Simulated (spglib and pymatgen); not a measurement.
```yaml
crystal:
  lattice:
    - [0.00000, 3.45597, 3.45597]
    - [3.45597, 0.00000, 3.45597]
    - [3.45597, 3.45597, 0.00000]
  atoms:
    - { symbol: Zr, position: [0.00000, 0.00000, 0.00000] }
    - { symbol: Zr, position: [0.25000, 0.25000, 0.25000] }
    - { symbol: Ni, position: [0.62500, 0.62500, 0.62500] }
    - { symbol: Ni, position: [0.12500, 0.62500, 0.62500] }
    - { symbol: Ni, position: [0.62500, 0.62500, 0.12500] }
    - { symbol: Ni, position: [0.62500, 0.12500, 0.62500] }
```

Q: Give the reciprocal lattice vectors (with 2π) and the volume of the Brillouin zone.

A: rows in 1/Å:
```
-0.9090   0.9090   0.9090
 0.9090  -0.9090   0.9090
 0.9090   0.9090  -0.9090
```

Zone volume 3.005 Å⁻³.

Q: How many irreducible k-points remain of a Γ-centred 6×6×6 mesh, with time reversal?

A: 16 of 216.

Structure: Materials Project mp-2250, relaxed with DFT. Analysis: spglib and pymatgen, 0.01 Å.
